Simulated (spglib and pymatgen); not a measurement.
# Ba₃Ge₅: one structure

The cell below is in an arbitrary setting: basis, origin, orientation and order of atoms are not standard.

```xyz
16
Lattice="-10.4085 0.0000 -10.4209 10.4085 0.0000 0.0000 5.2043 -4.3531 0.0000" Properties=species:S:1:pos:R:3 pbc="T T T"
Ba    11.6425    -3.4143    -1.3890
Ba    -0.9583    -0.4109    -9.2047
Ba     1.2340    -3.4143    -6.5995
Ba     7.2579    -3.4143    -1.3890
Ba     4.2459    -2.0646    -3.9942
Ba     7.2579    -3.4143    -6.5995
Ge    -2.8118    -0.9279    -3.9942
Ge     4.2459    -1.6274    -7.3679
Ge    -0.9583    -0.8481    -5.8310
Ge     0.8951    -0.9279    -3.9942
Ge     4.2459    -1.6274    -0.6206
Ge     9.4502    -2.7779    -3.9942
Ge    -0.9583    -4.0506    -9.2047
Ge    -0.9583    -0.8481    -2.1574
Ge    -4.3091    -1.5476    -9.2047
Ge     2.3925    -1.5476    -9.2047
```

**Question.** Find the space group, the conventional cell and the occupied Wyckoff positions.

**Answer.** Orthorhombic, point group mmm, Pearson symbol oS32; the primitive cell holds 16 atoms. Sites, in one of the equivalent choices of origin:

Space group Cmcm (No. 63); a = 10.4085 Å, b = 8.7061 Å, c = 10.4209 Å, α = β = γ = 90.00°

| atom | site | symmetry | x | y | z |
|---|---|---|---|---|---|
| Ba | 4c | m2m | 0.0000 | 0.6550 | 0.2500 |
| Ba | 8e | 2.. | 0.2106 | 0.0000 | 0.0000 |
| Ge | 8g | ..m | 0.1781 | 0.2856 | 0.2500 |
| Ge | 4c | m2m | 0.0000 | 0.0731 | 0.2500 |
| Ge | 8f | m.. | 0.0000 | 0.2948 | 0.0737 |

The structure is the DFT-relaxed one (GGA, GGA+U or r2SCAN) of Materials Project entry mp-1188954. (spglib and pymatgen; tolerance 0.01 Å.)
